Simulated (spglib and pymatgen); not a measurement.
## ErAsO4 in I4₁/amd

```cif
data_As4Er4O16
_chemical_formula_sum 'Er4 As4 O16'
_space_group_name_H-M_alt 'I41/amd :1'
_space_group_IT_number 141
_space_group_name_Hall 'I 4bw 2bw -1bw'
_cell_length_a 6.99569
_cell_length_b 6.99569
_cell_length_c 6.26307
_cell_angle_alpha 90.000
_cell_angle_beta 90.000
_cell_angle_gamma 90.000
loop_
_atom_site_label
_atom_site_type_symbol
_atom_site_symmetry_multiplicity
_atom_site_Wyckoff_symbol
_atom_site_fract_x
_atom_site_fract_y
_atom_site_fract_z
_atom_site_occupancy
Er1 Er 4 b 0.00000 0.00000 0.50000 1
As1 As 4 a 0.00000 0.00000 0.00000 1
O1 O 16 h 0.18290 0.00000 0.17722 1
```

Task: What layers does a cut along (100) meet, and what is the surface unit cell?

Result: Surface mesh 6.263 Å × 6.996 Å, angle 90.0°, area 43.81 Å². The stacking repeats (up to a lateral shift) every 3.498 Å. Layers (atoms within 0.1 Å grouped), per mesh:

| layer | height (Å) | atoms | formal charge | gap to next (Å) |
|---|---|---|---|---|
| 1 | 0.00 | As2 Er2 O4 | +8 | 1.28 |
| 2 | 1.28 | O2 | -4 | 0.94 |
| 3 | 2.22 | O2 | -4 | 1.28 |

With formal charges Er +3, As +5, O -2: the layers are charged, but a repeat unit that starts at layer 3 has no dipole, Tasker type II (non-polar for that cut).

The structure is the DFT-relaxed one (GGA, GGA+U or r2SCAN) of Materials Project entry mp-772156. By spglib and pymatgen, symprec 0.01 Å.
